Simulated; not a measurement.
Input:

Input for the program:
```yaml
crystal:
  periodic: [false, false, false]
  atoms:
    - {symbol: In, position_ang: [0.70237665, 0.13110663, 0.26524554]}
    - {symbol: H, position_ang: [0.01537470, -1.86682944, -0.02229910]}
    - {symbol: H, position_ang: [-0.67553276, 1.75185533, -0.20291954]}
basis:
  gaussian:
    orbitals: def2-TZVP
hamiltonian:
  xc: b3lyp
  dispersion: d3bj
total_charge: -1
relax: {f_tol: 0.002, max_steps: 150}
```

Problem. What final total energy does it print?

Solution. -191.40048 Eh (B3LYP-D3(BJ)/def2-TZVP). The basis has 62 functions.
